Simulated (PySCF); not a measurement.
Zn(Br)(GeH3) (BrGeH3Zn), SMILES [GeH3][Zn][Br].

Geometry: ωB97X-D3(BJ)/def2-SVP. The structure was generated by enumeration; whether it is a known compound was not checked.

Level of theory: TDA-CAM-B3LYP/def2-SVPD run with PySCF.

Vertical excitations; the highest root listed may be one member of a degenerate set. Gas-phase values at a fixed geometry. State labels are in the subgroup Cs.

### Question
Estimate the UV-visible absorptions. (An estimate is asked for; the answer gives what the named calculation found.)

### Answer

```csv
state,symmetry,energy (eV),λ (nm),f,main pairs
S1,A",6.07,204,0.021,HOMO→LUMO+2 (degenerate set)
S2,A',6.07,204,0.021,HOMO→LUMO+1 (degenerate set)
S3,A",6.29,197,0.000,"HOMO−2→LUMO+2 48 %, HOMO−1→LUMO+1 48 %"
S4,A",6.32,196,0.065,HOMO−1→LUMO (degenerate set)
S5,A',6.32,196,0.065,HOMO−2→LUMO (degenerate set)
S6,A',6.34,196,0.001,"HOMO−1→LUMO+2, HOMO−2→LUMO+1 (degenerate set)"
S7,A",6.34,196,0.001,"HOMO−1→LUMO+1, HOMO−2→LUMO+2 (degenerate set)"
S8,A',6.41,193,0.335,"HOMO→LUMO 71 %, HOMO−2→LUMO+1 12 %, HOMO−1→LUMO+2 12 %"
S9,A',7.05,176,0.660,"HOMO−2→LUMO+1 30 %, HOMO−1→LUMO+2 30 %, HOMO→LUMO 20 %, HOMO−5→LUMO 9 %"
S10,A",7.86,158,0.000,"HOMO−3→LUMO+1 47 %, HOMO−4→LUMO+2 47 %"
T1,A",5.27,235,0,HOMO→LUMO+2 (degenerate set)
T2,A',5.27,235,0,HOMO→LUMO+1 (degenerate set)
T3,A',5.40,229,0,HOMO→LUMO 92 %
T4,A",5.96,208,0,HOMO−1→LUMO 88 %
```
Triplets are in the Tamm–Dancoff approximation.
